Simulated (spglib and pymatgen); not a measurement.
CeSiRu: a form to analyse

Space group P4/nmm, origin choice 1 (No. 129); a = b = 4.2153 Å, c = 6.8985 Å, α = β = γ = 90.00°

```json
[
 {"atom": "Ce", "site": "2c", "symmetry": "4mm", "x": "0.0000", "y": "0.5000", "z": "0.3204"},
 {"atom": "Si", "site": "2c", "symmetry": "4mm", "x": "0.5000", "y": "0.0000", "z": "0.1739"},
 {"atom": "Ru", "site": "2a", "symmetry": "-4m2", "x": "0.0000", "y": "0.0000", "z": "0.0000"}
]
```

Question: List the spots of the zero-order Laue zone for the beam along [111].

Answer: one of each Friedel pair, out to 0.95 1/Å (kinematic intensities, thin crystal, no double diffraction; above 0.5 % of the strongest):

```
hkl      g (1/Å)  d (Å)  I (%)
-------  -------  -----  -----
1 0 -1     0.278  3.597     27
0 1 -1     0.278  3.597     27
1 -1 0     0.335  2.981     26
1 1 -2     0.443  2.255    100
2 -1 -1    0.550  1.818    9.4
1 -2 1     0.550  1.818    9.4
2 -2 0     0.671  1.490     74
2 1 -3     0.686  1.458    0.6
1 2 -3     0.686  1.458    0.6
3 -1 -2    0.804  1.243     28
1 -3 2     0.804  1.243     28
3 -2 -1    0.868  1.153    3.7
2 -3 1     0.868  1.153    3.7
2 2 -4     0.887  1.128    2.1
3 1 -4     0.948  1.055    8.5
1 3 -4     0.948  1.055    8.5
```

Coordinates from mp-8653 of the Materials Project (computed, not measured). By spglib and pymatgen, symprec 0.01 Å.
